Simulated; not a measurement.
# Ga2Ag (built on the sites of a database entry of Al2Cu): following an unstable mode, part 3 of 3

Which phase does Ga2Ag (built on the sites of a database entry of Al2Cu) fall into along its unstable mode, and how much energy does it gain?

DFT PBEsol, scalar-relativistic, plane waves, PAW.

So far. Step 5 (Energy along the mode, all amplitudes (two of the runs …): The lowest of the steps tried is the last one, at 0.6 Å, 28.0 meV/atom below the parent; the bottom of the well need not coincide with a step. Step 7 (The new phase in its own primitive cell): The largest force component left is 0.30 meV/Å and the pressure is 0.003 GPa, within the tolerances set. The cell now holds 17.48 Å³/atom. The relaxed cell has a, b, c = 5.399, 8.221, 4.724 Å (conventional setting).

The structure was built from a prototype and need not be the compound's stable phase.

### 8. Modes of the new phase, k-mesh 10×10×10

A relaxed structure may still be a saddle point, so its zone-centre modes are computed. No field response is asked, since the mesh shows no gap.

Input file input.yaml:

```yaml
crystal:
  lattice:
    - [-2.6995276301, 4.1107439026, 2.3621481168]
    - [2.6995276301, -4.1107439026, 2.3621481168]
    - [2.6995276301, 4.1107439026, -2.3621481168]
  atoms:
    - { symbol: Ga, position: [0.3307260191, 0.5, 0.3307260191] }
    - { symbol: Ga, position: [0.6692739809, 0.5, 0.6692739809] }
    - { symbol: Ga, position: [0.6692739809, 0.0, 0.1692739809] }
    - { symbol: Ga, position: [0.3307260191, 0.0, 0.8307260191] }
    - { symbol: Ag, position: [0.0576418123, 0.8076418123, 0.25] }
    - { symbol: Ag, position: [0.9423581877, 0.1923581877, 0.75] }
kpoints:
  mp_grid: { grid: [10, 10, 10] }
hamiltonian:
  xc: pbesol
scf:
  occupations: { method: methfessel_paxton, width: 0.2 }
output:
  eigenvalues: true
phonons:
  method: dfpt
```

The run is started by

```bash
$ dft run input.yaml --threads 8 --pin off --max-ram 14336MiB --backend cpu --events-out ev --progress --plain --runs-dir out
```

Numbers of over 12 decimals in the logs are rounded to 6 here.

The program printed:

```text
[...]
Crystal: 6 atoms, lattice volume = 104.852 Å³
Basis set: ecut = 420 eV, 2031 PW (Γ), exchange–correlation on 80×80×80 points (8 copies of the dense FFT grid, shifted against one another)
Bands: 54, of which v1, the nominal top of the filled ones, is band 45 counted from 1 (44 counted from 0)
Symmetry: 8 space group operations
k-points: 504 of 1000 (irreducible under 1 space group operation, time reversal used)
[...]
SCF iter   1: F=—  HF=-30016.909499 eV  |F-HF|=—  |Δ(HF+E_count)|=         —  Δρ=7.27e-3  dr2=5.37e-2  ethr=1.77e-3  ⟨swp⟩=5.1  Hψ=84879  notcnv=0  defer=2
[...]
SCF iter  11: F=-30016.896148 eV  HF=-30016.896148 eV  |F-HF|=0.00e0  |Δ(HF+E_count)|=    0.00e0  S|Δr|=    0.00e0  Δρ=2.83e-8  dr2=8.79e-13  ethr=1.00e-12  ⟨swp⟩=5.0  Hψ=111384  notcnv=0
SCF 1 converged in 11 iterations: F = -30016.896148 eV  dr2 = 8.79e-13
[...]
DFPT response loops at Γ: preconditioner auto → Kerker (q_TF=auto, 2.660 Å⁻¹) (partly filled bands, converged f_vac=0.000); β = 1.00, the filter's whole step (`scf.mixing.beta` (0.50) is not read by the response loops under this deck's `scf.mixing.preconditioner`; to damp them name `kerker` or `kerker_dos`, under which they read `scf.mixing.beta`, and type it under 1.00, their step now; both keys bind the ground state too); Broyden in place of MSR1
SCF converged after 11 iterations
[...]
Free energy (F): -30016.896148 eV
[...]
Internal energy: -30016.897341 eV  (E = F + TS)
E sigma→0 (E₀):  -30016.896446 eV
Entropy (-TS):   0.001193 eV (0.199 meV/atom)
Fermi energy:    12.798129 eV
[...]
--- Band table (eV; the first three rows and the last of 504) ---
  k-point 0: bands = [... 41 lower, 9.8593, 10.2438, 11.9183, 12.3927, 12.6014, 12.8214, 13.4175, 14.4109, ... 5 higher]
  k-point 1: bands = [... 41 lower, 9.8661, 10.9591, 12.0212, 12.2432, 12.6139, 13.1497, 13.6851, 14.1738, ... 5 higher]
  k-point 2: bands = [... 41 lower, 9.8657, 11.6663, 11.9387, 12.0206, 13.3155, 13.3976, 13.8017, 14.0009, ... 5 higher]
  k-point 503: bands = [... 41 lower, 9.3921, 10.5572, 10.7836, 14.1655, 14.6277, 14.7667, 14.8355, 17.9387, ... 5 higher]
--- Phonons (Γ-DFPT): 6 representative perturbations + reference, on 504 of 1000 k-points (Σ response iterations 24) ---
  k mesh reduced under 1 symmetry operation, with k and −k counted as one. Each operation leaves every solved perturbation unchanged. A smaller set is not used because it would not reduce the number of displacements times k-points to solve
  ASR residual: 6.748e-5 → 0.000e0 eV/Å²; symmetrization residual: 5.463e-5 eV/Å²
  ASR residual per site (eV/Å²): 4.50e-5 4.50e-5 4.50e-5 4.50e-5 6.75e-5 6.75e-5
  Γ frequencies (cm⁻¹): -50.00 0.00 0.00 0.00 20.45 36.01 45.65 53.41 74.21 84.38 93.50 107.22 145.21 145.73 151.77 170.52 175.47 187.85
  non-analytic LO–TO correction: not included (Born effective charges unavailable; polar crystals: no LO–TO splitting at Γ)
```

Elapsed: 4 min, on 8 threads of Intel Xeon Platinum 8488C (Sapphire Rapids), shared host; peak memory 8 GiB.

Numbers from this step:

```
sum-rule residual before enforcement                    : 6.75e-5 eV/Å²
point group                                             : mmm
highest optical mode at the zone centre (no LO-TO term) : 187.8 cm⁻¹
lowest optical zone-centre mode                         : -50 cm⁻¹
```

Patterns of degenerate modes are one choice out of their space. The modes at Γ (shares of kinetic energy by element, %) (negative means imaginary):

```csv
mode,frequency (cm⁻¹),symmetry,Ga %,Ag %
1,-50.0,B1g,100,0
2,0.0,acoustic,56,44
3,0.0,acoustic,56,44
4,0.0,acoustic,56,44
5,20.4,B3g,4,96
6,36.0,B3u,47,53
7,45.6,Ag,5,95
8,53.4,B1g,100,0
9,74.2,Au,100,0
10,84.4,B1u,48,52
11,93.5,B2u,44,56
12,107.2,B2g,95,5
13,145.2,Ag,95,5
14,145.7,B3u,97,3
15,151.8,B3g,100,0
16,170.5,B2g,5,95
17,175.5,B1u,96,4
18,187.8,B3g,96,4
```

Displacements in mode 1 (-50.0 cm⁻¹), the largest set to 1:
```
Ga1  0.83  0.00 -1.00
Ga2 -0.83  0.00  1.00
Ga3 -0.83  0.00 -1.00
Ga4  0.83  0.00  1.00
Ag5  0.00  0.00  0.00
Ag6  0.00  0.00  0.00
```

Displacements in mode 11 (93.5 cm⁻¹), the largest set to 1:
```
Ga1  0.00 -0.77  0.00
Ga2  0.00 -0.77  0.00
Ga3  0.00 -0.77  0.00
Ga4  0.00 -0.77  0.00
Ag5  0.00  1.00  0.00
Ag6  0.00  1.00  0.00
```

Before it was imposed, the acoustic sum rule was missed by 6.7e-5 eV/Å². Small misses are needed for a sound result but don't prove that mesh and cutoff are converged. The lowest optical mode is imaginary, 50.0i cm⁻¹, so the energy falls along it.

### 9. What came out

| Property | Result |
| --- | --- |
| unstable mode of the parent | q = (-0.5, -0.5, -0.5), 39i cm⁻¹ |
| depth at the lowest point sampled | 28.0 meV/atom |
| largest atomic shift at that point | 0.6 Å |
| space group reached (within 0.01 Å) | Imma |
| energy gained over the parent (first relaxation, on the mesh of the frozen mode) | 57.9 meV/atom |
| volume per atom, phase reached | 17.5 Å³ |
| lowest optical zone-centre mode, phase reached | -50.0 cm⁻¹ |
| highest optical mode at the zone centre (no LO-TO term), phase reached | 188 cm⁻¹ |

In words: Along this mode the structure falls into Imma, 57.9 meV/atom below the parent. At the parent's cell the well is 28.03 meV/atom deep on the steps tried, with its lowest point at a shift of 0.6 Å. That is the last step tried, so the steps alone don't bracket the bottom of the well. Relaxing atoms and cell changes the gain by +29.90 meV/atom against the lowest step (energies at zero smearing). The new phase still has an imaginary mode at the zone centre of its cell, so it is a saddle point on the way to a lower structure. Of the 4 patterns followed to their end from this parent, this one reaches the lowest energy. Each path keeps the symmetry of its pattern, so a lower phase may lie along a pattern not tried. The q mesh stands for a supercell only 7.5 Å across, so branches between the solved wavevectors are rough. With no gap, or one that is small against the smearing, the frequencies hang on the k mesh and the smearing, most of all near Kohn anomalies. The phonon runs are without spin polarisation, although the cell has an odd electron count. The starting cell was built on a prototype and not taken from a measurement, so the phase need not exist.

[Logs are printed without paths, hosts, clocks, repeated set-up lines and the standing remarks that a program may print on its own settings, such as how far it seeks lower states.]

[Hosts, paths, dates, database ids (printed as entryN), source tags and the programs' standing remarks are cut or masked in the printed files.]
